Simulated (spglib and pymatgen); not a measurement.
Space group I4/mmm (No. 139); a = 4.168 Å, b = 4.168 Å, c = 9.550 Å, α = 90.00°, β = 90.00°, γ = 90.00°

| atom | site | symmetry | x | y | z |
|---|---|---|---|---|---|
| Tb | 2a | 4/mmm | 0.0000 | 0.0000 | 0.0000 |
| Si | 4e | 4mm | 0.0000 | 0.0000 | 0.3672 |
| Ru | 4d | -4m2 | 0.0000 | 0.5000 | 0.2500 |

Question: What layers does a cut along (101) meet, and what is the surface unit cell?

Answer: Surface mesh 4.168 Å × 5.612 Å, angle 111.8°, area 21.72 Å². The stacking repeats (up to a lateral shift) every 3.820 Å. Layers (atoms within 0.1 Å grouped), per mesh:

| layer | height (Å) | atoms | gap to next (Å) |
|---|---|---|---|
| 1 | 0.00 | Si | 0.45 |
| 2 | 0.45 | Ru | 0.96 |
| 3 | 1.40 | Tb | 0.96 |
| 4 | 2.36 | Ru | 0.45 |
| 5 | 2.81 | Si | 1.01 |

Coordinates from mp-3678 of the Materials Project (computed, not measured). By spglib and pymatgen, symprec 0.01 Å.
